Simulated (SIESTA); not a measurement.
Band structure of LaIn (Cm, 2 atoms in the cell).

```
LaIn
1.0
    3.95408     0.00000     0.00000
    0.00000     3.95408     0.00000
    0.00000     0.00000     3.95408
La In
1 1
Direct
  0.50280   0.49724   0.50460
  0.99720   0.00276   0.99540
```

Level of theory: SIESTA with GGA PBEsol, numerical atomic orbitals DZP, PseudoDojo PBEsol standard norm-conserving potentials (rewritten from UPF to PSML).

Settings: XC.functional = GGA; XC.authors = PBEsol; potentials = PseudoDojo PBEsol standard; PAO.BasisSize = DZP; PAO.EnergyShift = 0.01 Ry; MeshCutoff = 400 Ry; kgrid.MonkhorstPack = 6 6 6; OccupationFunction = FD; ElectronicTemperature = 1160.45 K; MaxSCFIterations = 150; SCF.Mixer.Method = Broyden; SCF.Mixer.Weight = 0.25; SCF.Mixer.History = 8; SCF.DM.Tolerance = 1.0E-05.

The starting cell comes from a database of computed structures (which also holds hypothetical and non-ambient phases and stackings), without a prior relaxation at this level. Its atoms were displaced at random from the sites of space group no. 221. Values carry the incompleteness of an atom-centred basis.

Levels in eV from the Fermi level, bands 9 to 14:
| point | 9 | 10 | 11 | 12 | 13 | 14 |
|---|---|---|---|---|---|---|
| Γ | -14.30 | -7.07 | -0.63 | -0.63 | 3.27 | 3.28 |
| X | -14.22 | -4.90 | -3.24 | -0.14 | 0.42 | 0.42 |
| M | -14.18 | -5.29 | -0.42 | -0.41 | -0.15 | 2.00 |
| R | -14.17 | -3.10 | -2.54 | -2.54 | -2.52 | 5.16 |

Bands cross the Fermi level along this path, so the cell is metallic at this level.

Higher empty bands are left out: an atom-centred basis made for the valence describes them poorly.
